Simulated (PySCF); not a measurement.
Gas-phase reaction: 6 SiH2F → 2 SiHF + Si2H6 + 2 SiH2F2

Method: PySCF energies plus ideal-gas RRHO corrections (1 bar). † marks an energy on the PBE0/def2-TZVP geometry and frequencies; other levels use their own. CCSD(T) freezes the core. 6-31G* has spherical d functions here. Open shells (unrestricted): SiH2F (multiplicity 2); the rest are closed-shell singlets. B3LYP is the form with VWN-RPA correlation. SiH2F, SiHF: computed as isolated molecules; such fragments, hydroxides, amides, oligomers or adducts are transient or little studied in the gas. CCSD(T) isn't extrapolated to the basis-set limit; its ΔH°(298 K) is -679.2 kJ in def2-SVP and -689.4 kJ in def2-TZVPP. The harmonic model lacks anharmonicity and excited electronic states, which grow with temperature; levels with a mode under 35 cm⁻¹ are left out. Internal rotation in Si2H6 is treated as a harmonic vibration of one conformer, which makes the entropy rough.

ΔH° and ΔS° at 298 K: B3LYP/6-31G* -664 kJ, -223 J/K; CCSD(T)/def2-TZVPP† -689 kJ, -222 J/K; HF/def2-TZVP† -447 kJ, -222 J/K; PBE/def2-SVP -629 kJ, -221 J/K; r2SCAN/def2-TZVP† -576 kJ, -222 J/K.

Q: With the heat capacities included, give log10 K (1 bar) at 600, 1000, 1400, 2000, 2500 K from B3LYP/6-31G*, CCSD(T)/def2-TZVPP†, HF/def2-TZVP†, PBE/def2-SVP, r2SCAN/def2-TZVP†.

A: 
```tsv
T (K)	B3LYP/6-31G*	CCSD(T)/def2-TZVPP†	HF/def2-TZVP†	PBE/def2-SVP	r2SCAN/def2-TZVP†
600	46.2	48.5	27.4	43.3	38.6
1000	23.2	24.6	11.9	21.5	18.7
1400	13.5	14.5	5.4	12.3	10.2
2000	6.2	6.9	0.6	5.4	4.0
2500	2.9	3.5	-1.6	2.3	1.1
```
